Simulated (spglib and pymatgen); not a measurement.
TaZn$_{2}$: hexagonal, a = 5.0633 Å, b = 5.0633 Å, c = 8.1557 Å, α = 90.00°, β = 90.00°, γ = 120.00°.

### Question
Compute d for (2 1 -2) and (130) and their interplanar angle.

### Answer
d(2 1 -2) = 1.535 Å, d(130) = 1.216 Å, angle between normals 34.4°; both lie in the zone [6 -2 5].

### Question
Give the spacings of the planes (221) and (012) and the angle between them.

### Answer
d(221) = 1.251 Å, d(012) = 2.986 Å, angle between normals 46.0°; both lie in the zone [3 -4 2].

### Question
Give the spacings of the planes (010) and (102) and the angle between them.

### Answer
d(010) = 4.385 Å, d(102) = 2.986 Å, angle between normals 70.1°; both lie in the zone [2 0 -1].

The structure is the DFT-relaxed one (GGA, GGA+U or r2SCAN) of Materials Project entry mp-1102895. Worked out with spglib and pymatgen to 0.01 Å.
